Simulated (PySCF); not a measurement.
Gas-phase reaction: 2 TiCl4 + 2 H2O2 → 2 TiCl4.H2O + O2

Computed with PySCF (xtb for GFN2) and rigid-rotor harmonic-oscillator thermochemistry at 1 bar. S°(298 K) at PBE0/def2-TZVP differs from the NASA 1993 table for H2O2 (-8 J/mol/K); whether the harmonic model or the table's entry is off was not settled. † marks an energy on the PBE0/def2-TZVP geometry and frequencies; other levels use their own. MP2 and CCSD(T) freeze the core. 6-31G* has spherical d functions here. Open shells (unrestricted): O2 (multiplicity 3); the rest are closed-shell singlets. GFN2 has no spin-polarisation term. B3LYP is the form with VWN-RPA correlation. No R ln 2 is added for the mirror-image form of H2O2. Adducts (TiCl4.H2O) have no counterpoise correction, and HF, PBE, BLYP, B3LYP and PBE0 lack dispersion. TiCl4.H2O: computed as isolated molecules; such fragments, hydroxides, amides, oligomers or adducts are transient or little studied in the gas. MP2 isn't extrapolated to the basis-set limit; its ΔH°(298 K) is -345.7 kJ in def2-SVP and -288.4 kJ in def2-TZVPP. CCSD(T) isn't extrapolated to the basis-set limit. The harmonic model lacks anharmonicity and excited electronic states, which grow with temperature; levels with a mode under 35 cm⁻¹ are left out. Internal rotation in H2O2 is treated as a harmonic vibration of one conformer, which makes the entropy rough. Soft modes under 120 cm⁻¹ make the harmonic entropy rough for TiCl4, TiCl4.H2O. Warning, large T1 diagnostic: TiCl4, TiCl4.H2O (CCSD(T)/def2-SVP†). Warning, point group unlike the PBE0 one: H2O2 (GFN2-xTB).

| level | ΔE electronic, kJ | ΔH°(298 K), kJ | ΔS°(298 K), J/K | ΔG°(600 K), kJ |
|---|---|---|---|---|
| B3LYP/6-31G* | -298 | -294 | -99 | -238 |
| BLYP/def2-TZVP† | -239 | -237 | -102 | -179 |
| CCSD(T)/def2-SVP† | -329 | -327 | -102 | -269 |
| GFN2-xTB | -44 | -47 | -95 | 7 |
| MP2/def2-SVP† | -347 | -346 | -102 | -288 |
| PBE/def2-TZVP† | -259 | -257 | -102 | -200 |
| PBE0/def2-QZVP† | -274 | -272 | -102 | -214 |
| PBE0/def2-SVP† | -322 | -320 | -102 | -263 |
| PBE0/def2-TZVP | -279 | -278 | -102 | -220 |
| ωB97X-V/def2-TZVP† | -290 | -288 | -102 | -230 |
ΔH° is lowest at MP2/def2-SVP† and highest at GFN2-xTB. No reference value is set beside these.
